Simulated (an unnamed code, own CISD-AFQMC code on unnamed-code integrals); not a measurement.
CCl2, SMILES `Cl[C]Cl` (lower singlet) (charge 0, multiplicity 1). This singlet lies 0.90 eV below the relaxed triplet at the level composite: frozen-core CCSD(T) with HF/cc-pVQZ and the correlation energy extrapolated as X^-3 from cc-pVTZ and cc-pVQZ, plus CCSDT(Q) minus CCSD(T) in cc-pVDZ // PBE0-D3(BJ)/def2-TZVP (unnamed code).

Cartesian coordinates (Å):
SMILES: Cl[C]Cl
```xyz
3

Cl     1.3949    -0.3278     0.0000
C     -0.0004     0.6573     0.0000
Cl    -1.3945    -0.3295     0.0000
```
Charge 0, spin multiplicity 1.

Frozen-core correlation energies in cc-pVDZ at a geometry from PBE0-D3(BJ)/def2-TZVP, on an HF energy of -956.76345 Ha (<S^2> = 0.00, restricted and unstable towards unrestricted orbitals). Wave-function levels are from the unnamed code, the walk from an own CISD-AFQMC code on the unnamed code integrals (time step 0.005/Ha, trial state from CCSD amplitudes, largest double 0.08).

```
level     correlation energy (mHa)
--------  ------------------------
MP2                         -386.7
CCSD                        -419.4
CCSD(T)                     -434.0
CCSDT(Q)                    -436.3
```

Problem. What correlation energy does phaseless AFQMC give, and where does it lie among these levels?

Solution. -436.3 ± 0.4 mHa (one standard error). AFQMC minus each level: MP2 -49.6 mHa, CCSD -17.0 mHa, CCSD(T) -2.3 mHa, CCSDT(Q) -0.0 mHa.
